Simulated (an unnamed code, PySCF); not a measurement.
Reaction (SMILES): CC(C)C=O + 5 [H][H] (H2) -> 4 C (CH4) + O (H2O)
Structures are relaxed separately at B3LYP-D3(BJ)/def2-TZVP in the unnamed code, one conformer each, not searched for the lowest.

Property: energy of full hydrogenation (electronic energy difference), in eV. Correlated levels leave the core frozen unless marked. No spin-orbit coupling. Non-relativistic. Basis-set limits of correlation are two-point, X^-3; Hartree-Fock from the larger set. [CCSD(T)-MP2]/basis is that difference in the basis named.

RI-MP2/CBS(cc-pVTZ,cc-pVQZ)+[CCSD(T)-MP2]/cc-pVTZ (unnamed code) gives -4.27 eV.

### Question
Another calculation gave -4.49 eV. Which level was it?
(A) wB97M-V/def2-TZVPD (unnamed code)
(B) BHLYP/def2-TZVPD (unnamed code)
(C) TPSSh/def2-TZVPD (PySCF)
(D) HSE06/def2-TZVPD (unnamed code)

### Answer
D, HSE06/def2-TZVPD (unnamed code). The others give -4.13 (TPSSh), -4.24 (wB97M-V), -4.65 (BHLYP) eV.
